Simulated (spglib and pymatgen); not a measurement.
CeZn₂ in Imma

Space group Imma (No. 74); a = 4.602 Å, b = 7.479 Å, c = 7.412 Å, α = 90.00°, β = 90.00°, γ = 90.00°

```tsv
atom	site	symmetry	x	y	z
Ce	4e	mm2	0.0000	0.2500	0.0437
Zn	8h	m..	0.0000	0.0617	0.6639
```

Do the factor-group analysis of the Γ-point phonons.

Point group mmm, 6 atoms in the primitive cell, 18 modes. Γ = 3Ag + B1g + 2B2g + 3B3g + Au + 3B1u + 3B2u + 2B3u. Acoustic: B1u + B2u + B3u. IR active: 2B1u + 2B2u + B3u. Raman active: 3Ag + B1g + 2B2g + 3B3g. Silent: Au. (Labels as in phonopy's character tables, standard setting.)

Structure: Materials Project mp-1077032, relaxed with DFT. Worked out with spglib and pymatgen to 0.01 Å.
